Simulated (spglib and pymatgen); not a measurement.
Film: Eu3Sn5, Cmcm (No. 63), a = 10.4682 Å, b = 8.4587 Å, c = 10.6157 Å, α = β = γ = 90.00°.

Substrate: Cu, Fm-3m (No. 225), a = b = c = 3.5774 Å, α = β = γ = 90.00°; face (001).

Problem. Find a small coincidence cell for low-index faces of Eu3Sn5 on Cu (001), and its misfit.

Solution. One answer among several that fit: lattice matching after Zur and McGill, cells up to 250 Å², about 3 % in length and 1 % in angle, strain as put on the film; geometry alone, chemistry at the interface ignored.

```
film face  film meshes  substrate meshes  area (Å²)  side 1 (Å)  side 2 (Å)  angle (°)  strain 1 (%)  strain 2 (%)
---------  -----------  ----------------  ---------  ----------  ----------  ---------  ------------  ------------
(100)             none                 –          –           –           –          –             –             –
(010)                1                17      108.8       10.43       10.43       90.0          -0.4          -1.8
(001)             none                 –          –           –           –          –             –             –
(110)                2                23      147.2       12.65       12.90       64.4          +0.6          +2.6
```

Cu: The structure is the DFT-relaxed one (GGA, GGA+U or r2SCAN) of Materials Project entry mp-30.

Structure: Materials Project mp-1212891, relaxed with DFT. By spglib and pymatgen, symprec 0.01 Å.
